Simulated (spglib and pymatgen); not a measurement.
## Cr2GaC: one structure

An unreduced description of a crystal follows.

```cif
data_C2Cr4Ga2
_chemical_formula_sum 'C2 Cr4 Ga2'
_space_group_name_H-M_alt 'P 1'
_space_group_IT_number 1
_cell_length_a 12.74244
_cell_length_b 13.36189
_cell_length_c 12.74244
_cell_angle_alpha 167.791
_cell_angle_beta 157.715
_cell_angle_gamma 33.392
loop_
_space_group_symop_operation_xyz
  'x, y, z'
loop_
_atom_site_label
_atom_site_type_symbol
_atom_site_fract_x
_atom_site_fract_y
_atom_site_fract_z
_atom_site_occupancy
C1 C 0.00016 0.73904 0.29506 1
C2 C 0.50016 0.23904 0.79506 1
Cr1 Cr 0.25238 0.32459 0.54728 1
Cr2 Cr 0.74794 0.15349 0.04284 1
Cr3 Cr 0.41904 0.82459 0.71394 1
Cr4 Cr 0.58128 0.65349 0.87618 1
Ga1 Ga 0.91683 0.98904 0.21173 1
Ga2 Ga 0.08349 0.48904 0.37839 1
```

Q: Find the space group, the conventional cell and the occupied Wyckoff positions.

A: Hexagonal, point group 6/mmm, Pearson symbol hP8; the primitive cell holds 8 atoms. Sites, in one of the equivalent choices of origin:

Space group P6₃/mmc (No. 194); a = 2.8435 Å, b = 2.8435 Å, c = 12.4211 Å, α = 90.00°, β = 90.00°, γ = 120.00°

```csv
atom,site,symmetry,x,y,z
Cr,4f,3m.,0.3333,0.6667,0.0855
Ga,2d,-6m2,0.6667,0.3333,0.2500
C,2a,-3m.,0.0000,0.0000,0.0000
```

Coordinates from mp-20197 of the Materials Project (computed, not measured). By spglib and pymatgen, symprec 0.01 Å.
